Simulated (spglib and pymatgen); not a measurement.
**YB2Rh2C in I4/mmm**

Space group I4/mmm (No. 139); a = 3.807 Å, b = 3.807 Å, c = 10.348 Å, α = 90.00°, β = 90.00°, γ = 90.00°

| atom | site | symmetry | x | y | z |
|---|---|---|---|---|---|
| Y | 2a | 4/mmm | 0.0000 | 0.0000 | 0.0000 |
| B | 4e | 4mm | 0.0000 | 0.0000 | 0.3554 |
| Rh | 4d | -4m2 | 0.0000 | 0.5000 | 0.2500 |
| C | 2b | 4/mmm | 0.0000 | 0.0000 | 0.5000 |

All C atoms are moved by 0.15 Å along [111], the rest is kept.

Q: What space group results, and how do the sites split?

A: Monoclinic, point group m (order 2, from 16), Pearson symbol mS12. (No energy is implied.) Sites in one of the equivalent settings:

Space group Cm (No. 8); a = b = 5.383 Å, c = 5.832 Å, α = γ = 90.00°, β = 117.49°

```json
[
 {"atom": "Y", "site": "2a", "symmetry": "m", "x": "0.0000", "y": "0.0000", "z": "0.0000"},
 {"atom": "B", "site": "2a", "symmetry": "m", "x": "0.3554", "y": "0.0000", "z": "0.7107"},
 {"atom": "B", "site": "2a", "symmetry": "m", "x": "0.1446", "y": "0.5000", "z": "0.2893"},
 {"atom": "Rh", "site": "4b", "symmetry": "1", "x": "0.5000", "y": "0.2500", "z": "0.5000"},
 {"atom": "C", "site": "2a", "symmetry": "m", "x": "0.0000", "y": "0.5000", "z": "0.0257"}
]
```

The structure is the DFT-relaxed one (GGA, GGA+U or r2SCAN) of Materials Project entry mp-12737. By spglib and pymatgen, symprec 0.01 Å.
